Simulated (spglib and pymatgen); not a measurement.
**Yb$_{2}$InPd$_{2}$ in P4/mbm**

```cif
data_In2Pd4Yb4
_chemical_formula_sum 'Yb4 In2 Pd4'
_space_group_name_H-M_alt 'P4/mbm'
_space_group_IT_number 127
_space_group_name_Hall '-P 4 2ab'
_cell_length_a 7.46226
_cell_length_b 7.46226
_cell_length_c 3.99577
_cell_angle_alpha 90.000
_cell_angle_beta 90.000
_cell_angle_gamma 90.000
loop_
_atom_site_label
_atom_site_type_symbol
_atom_site_symmetry_multiplicity
_atom_site_Wyckoff_symbol
_atom_site_fract_x
_atom_site_fract_y
_atom_site_fract_z
_atom_site_occupancy
Yb1 Yb 4 h 0.16712 0.33288 0.50000 1
In1 In 2 a 0.00000 0.00000 0.00000 1
Pd1 Pd 4 g 0.36547 0.13453 0.00000 1
```

**Question.** What layers does a cut along (110) meet, and what is the surface unit cell?

**Answer.** Surface mesh 3.996 Å × 10.553 Å, angle 90.0°, area 42.17 Å². The stacking repeats (up to a lateral shift) every 5.277 Å. Layers (atoms within 0.1 Å grouped), per mesh:

```json
[
 {"layer": "1", "height (Å)": "0.00", "atoms": "Yb2 Pd2", "gap to next (Å)": "1.42"},
 {"layer": "2", "height (Å)": "1.42", "atoms": "Pd", "gap to next (Å)": "0.34"},
 {"layer": "3", "height (Å)": "1.76", "atoms": "Yb", "gap to next (Å)": "0.87"},
 {"layer": "4", "height (Å)": "2.64", "atoms": "In2", "gap to next (Å)": "0.87"},
 {"layer": "5", "height (Å)": "3.51", "atoms": "Yb", "gap to next (Å)": "0.34"},
 {"layer": "6", "height (Å)": "3.86", "atoms": "Pd", "gap to next (Å)": "1.42"}
]
```

Structure: Materials Project mp-21267, relaxed with DFT. By spglib and pymatgen, symprec 0.01 Å.
